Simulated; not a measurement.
Spin states of [Hf(Cp)2Cl]+, started from a rough xTB geometry. Each multiplicity (1, 3) was relaxed separately from this start (or a copy with other small noise):

```xyz
22

Hf     0.2986     0.5955     0.0317
C      1.5632    -1.2326     1.0271
C      0.1741    -1.5671     1.1648
C     -0.4582    -0.5804     1.9911
C      0.5412     0.3298     2.4175
C      1.8033    -0.0869     1.8585
H      2.3041    -1.8831     0.6645
H     -0.2577    -2.4829     0.9042
H     -1.4049    -0.6748     2.4113
H      0.4517     1.1168     3.1468
H      2.7492     0.3079     2.0631
C     -1.4923    -0.5232    -1.1880
C     -0.3037    -0.6774    -1.9370
C      0.0766     0.6098    -2.3600
C     -0.8412     1.5731    -1.8567
C     -1.7736     0.8214    -1.1132
H     -2.1497    -1.3519    -0.9072
H      0.0821    -1.5864    -2.4167
H      0.8687     0.8880    -3.1031
H     -0.8696     2.6592    -2.1116
H     -2.7547     1.1774    -0.7539
Cl     1.3928     2.5677     0.0669
```

Charge 1. Energies are electronic, without zero-point terms. Only these multiplicities were tried. The multiplicity alone is fixed; the spatial state is the one that the search reached.

Question: What spin state does r2SCAN/def2-SVP with def2 ECPs (unrestricted) prefer here?

Answer: Singlet < triplet. The singlet lies lowest; the triplet follows 44.2 kcal/mol above it.

```tsv
state	ΔE (kcal/mol)	<S²>	point group	bonding	Hessian
singlet	0.0	0.00	C1	same bonds	very flat minimum (lowest mode 15 cm⁻¹; its symmetry is not resolved)
triplet	44.2	2.02	C2v	same bonds	very flat minimum (lowest mode 16 cm⁻¹; its symmetry is not resolved)
```

- singlet: Distances (Å): Hf1–C2 2.479, Hf1–C3 2.498, Hf1–C4 2.466, Hf1–C5 2.479, Hf1–C6 2.490, Hf1–C12 2.494, Hf1–C13 2.464, Hf1–C14 2.478 (the first ones only); angles (°): C2–Hf1–C3 33.2, C2–Hf1–C4 55.5, C2–Hf1–C5 55.3, C2–Hf1–C6 33.4, C2–Hf1–C12 104.3, C2–Hf1–C13 95.9, C2–Hf1–C14 120.0, C2–Hf1–C15 151.0 (the first ones only).
- triplet: Bond lengths (Å): Hf1–C2 2.480, Hf1–C3 2.592, Hf1–C4 2.592, Hf1–C5 2.479, Hf1–C6 2.456, Hf1–C12 2.592, Hf1–C13 2.592, Hf1–C14 2.479 (the first ones only); angles (°): C2–Hf1–C3 32.2, C2–Hf1–C4 54.3, C2–Hf1–C5 56.3, C2–Hf1–C6 34.0, C2–Hf1–C12 113.9, C2–Hf1–C13 98.2, C2–Hf1–C14 112.6, C2–Hf1–C15 146.5 (the first ones only).

Spin–orbit coupling is left out, which matters for heavy atoms.
